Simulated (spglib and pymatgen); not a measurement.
Consider the following.

```xyz
30
Lattice="0.0000 7.3057 7.3057 7.3057 0.0000 7.3057 7.3057 7.3057 0.0000" Properties=species:S:1:pos:R:3 pbc="T T T"
La     7.3057     7.3057    11.6498
La     7.3057     7.3057     2.9616
La    11.6498     7.3057     7.3057
La     2.9616     7.3057     7.3057
La     7.3057    11.6498     7.3057
La     7.3057     2.9616     7.3057
Mg     9.8329     9.8329    12.0842
Mg     4.7785     4.7785     2.5272
Mg     4.7785     2.5272     4.7785
Mg     9.8329    12.0842     9.8329
Mg    12.0842    12.0842    12.0842
Mg     2.5272     2.5272     2.5272
Mg     2.5272     4.7785     4.7785
Mg    12.0842     9.8329     9.8329
Mg     5.5411     5.5411     9.0703
Mg     9.0703     9.0703     5.5411
Mg     9.0703     5.5411     9.0703
Mg     5.5411     9.0703     5.5411
Mg     9.0703     9.0703     9.0703
Mg     5.5411     5.5411     5.5411
Mg     5.5411     9.0703     9.0703
Mg     9.0703     5.5411     5.5411
Mg     3.6529     3.6529     0.0000
Mg     3.6529     3.6529     7.3057
Mg     0.0000     3.6529     3.6529
Mg     7.3057     3.6529     3.6529
Mg     3.6529     0.0000     3.6529
Mg     3.6529     7.3057     3.6529
Mg     7.3057     7.3057     7.3057
P      0.0000     0.0000     0.0000
```

Find the space group, the conventional cell and the occupied Wyckoff positions.

Cubic, point group m-3m, Pearson symbol cF120; the primitive cell holds 30 atoms. Sites, in one of the equivalent choices of origin:

Space group Fm-3m (No. 225); a = b = c = 14.6114 Å, α = β = γ = 90.00°

```tsv
atom	site	symmetry	x	y	z
La	24e	4m.m	0.0000	0.0000	0.2027
Mg	32f	.3m	0.1730	0.1730	0.1730
Mg	32f	.3m	0.3792	0.3792	0.3792
Mg	24d	m.mm	0.0000	0.2500	0.2500
Mg	4b	m-3m	0.5000	0.5000	0.5000
P	4a	m-3m	0.0000	0.0000	0.0000
```

Coordinates from mp-1192616 of the Materials Project (computed, not measured). Analysis: spglib and pymatgen, 0.01 Å.
